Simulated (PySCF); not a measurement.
Gas-phase reaction: (CH3)3SiH + SiH2 → 2 H2CSiH2 + CH4

Energies from PySCF (xtb for GFN2), thermal terms from the rigid-rotor harmonic-oscillator model, ideal gas at 1 bar. † marks an energy on the PBE0/def2-TZVP geometry and frequencies; other levels use their own. MP2 and CCSD(T) freeze the core. All species are closed-shell singlets. H2CSiH2: computed as isolated molecules; such fragments, hydroxides, amides, oligomers or adducts are transient or little studied in the gas. MP2 isn't extrapolated to the basis-set limit; its ΔH°(298 K) is 193.4 kJ in def2-SVP and 192.3 kJ in def2-TZVPP. CCSD(T) isn't extrapolated to the basis-set limit. The harmonic model lacks anharmonicity and excited electronic states, which grow with temperature; levels with a mode under 35 cm⁻¹ are left out. Internal rotation in (CH3)3SiH is treated as a harmonic vibration of one conformer, which makes the entropy rough.

ΔH° and ΔS° at 298 K: CCSD(T)/def2-SVP† 188 kJ, 137 J/K; GFN2-xTB 126 kJ, 138 J/K; HF/def2-TZVP† 216 kJ, 137 J/K; M06-2X/def2-TZVP† 208 kJ, 137 J/K; MP2/def2-TZVPP† 192 kJ, 137 J/K; PBE0/def2-SVP† 210 kJ, 137 J/K.

With the heat capacities included, give log10 K (1 bar) at 500, 800, 1000, 1200, 1800 K from CCSD(T)/def2-SVP†, GFN2-xTB, HF/def2-TZVP†, M06-2X/def2-TZVP†, MP2/def2-TZVPP†, PBE0/def2-SVP†.


| T (K) | CCSD(T)/def2-SVP† | GFN2-xTB | HF/def2-TZVP† | M06-2X/def2-TZVP† | MP2/def2-TZVPP† | PBE0/def2-SVP† |
|---|---|---|---|---|---|---|
| 500 | -12.4 | -5.9 | -15.4 | -14.6 | -12.9 | -14.7 |
| 800 | -5.2 | -1.0 | -7.0 | -6.5 | -5.5 | -6.6 |
| 1000 | -2.8 | 0.7 | -4.3 | -3.9 | -3.1 | -4.0 |
| 1200 | -1.3 | 1.7 | -2.5 | -2.1 | -1.5 | -2.2 |
| 1800 | 1.3 | 3.4 | 0.5 | 0.7 | 1.1 | 0.6 |
